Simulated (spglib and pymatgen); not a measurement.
# HfMn structure problem

A powder of HfMn is cubic.

Simulated powder pattern, Mo Kα, λ = 0.71073 Å (kinematic, ideal powder, no thermal factors, no anomalous dispersion; the 18 strongest lines at most, above 1 %, up to 2θ = 45°):

| 2θ (°) | I/Imax (%) |
|---|---|
| 9.92 | 7.5 |
| 14.04 | 34 |
| 15.31 | 32 |
| 17.22 | 56 |
| 18.28 | 100 |
| 19.91 | 35 |
| 25.21 | 20 |
| 27.15 | 14 |
| 28.97 | 21 |
| 30.06 | 58 |
| 30.70 | 14 |
| 35.41 | 18 |
| 36.32 | 13 |
| 36.86 | 15 |
| 41.76 | 12 |
| 43.03 | 7.6 |
| 43.50 | 8.0 |
| 44.27 | 18 |

Problem. Index the lines and give the lattice centring and cell parameters.

Solution. Centring F, a = 11.627 Å, b = 11.627 Å, c = 11.627 Å, α = 90.00°, β = 90.00°, γ = 90.00°. Lines: 9.92° (220), 14.04° (400), 15.31° (331), 17.22° (422), 18.28° (511)+(333), 19.91° (440), 25.21° (551)+(711), 27.15° (731)+(553), 28.97° (733), 30.06° (822)+(660), 30.70° (555)+(751), 35.41° (933)+(771), 36.32° (862)+(10 2 0), 36.86° (773)+(951), 41.76° (10 6 0)+(866), 43.03° (884)+(12 0 0), 43.50° (11 5 1)+(777), 44.27° (10 6 4)+(12 2 2). The structure behind the pattern has space group Fd-3m, origin choice 1 (No. 227); the lines alone need not fix it.

Structure: Materials Project mp-1191460, relaxed with DFT. By spglib and pymatgen, symprec 0.01 Å.
